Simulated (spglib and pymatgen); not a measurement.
# Tb3(Al3Ru)4 in P6₃/mmc

```cif
data_Al24Ru8Tb6
_chemical_formula_sum 'Tb6 Al24 Ru8'
_space_group_name_H-M_alt 'P63/mmc'
_space_group_IT_number 194
_space_group_name_Hall '-P 6c 2c'
_cell_length_a 8.77144
_cell_length_b 8.77144
_cell_length_c 9.52238
_cell_angle_alpha 90.000
_cell_angle_beta 90.000
_cell_angle_gamma 120.000
loop_
_atom_site_label
_atom_site_type_symbol
_atom_site_symmetry_multiplicity
_atom_site_Wyckoff_symbol
_atom_site_fract_x
_atom_site_fract_y
_atom_site_fract_z
_atom_site_occupancy
Tb1 Tb 6 h 0.38488 0.19244 0.25000 1
Al1 Al 6 h 0.12293 0.56146 0.25000 1
Al2 Al 12 k 0.16254 0.32509 0.07671 1
Al3 Al 4 f 0.66667 0.33333 0.00982 1
Al4 Al 2 b 0.00000 0.00000 0.25000 1
Ru1 Ru 2 a 0.00000 0.00000 0.00000 1
Ru2 Ru 6 g 0.50000 0.50000 0.50000 1
```

Task: How many optical modes are there at Γ, of which symmetry, and which show in IR and Raman spectra?

Result: Point group 6/mmm, 38 atoms in the primitive cell, 114 modes. Γ = 5A1g + 3A2g + 6B1g + B2g + 6E1g + 9E2g + 2A1u + 9A2u + 4B1u + 8B2u + 13E1u + 10E2u. Acoustic: A2u + E1u. IR active: 8A2u + 12E1u. Raman active: 5A1g + 6E1g + 9E2g. Silent: 3A2g + 6B1g + B2g + 2A1u + 4B1u + 8B2u + 10E2u. (Labels as in phonopy's character tables, standard setting.)

Structure: Materials Project mp-1195573, relaxed with DFT. Analysis: spglib and pymatgen, 0.01 Å.
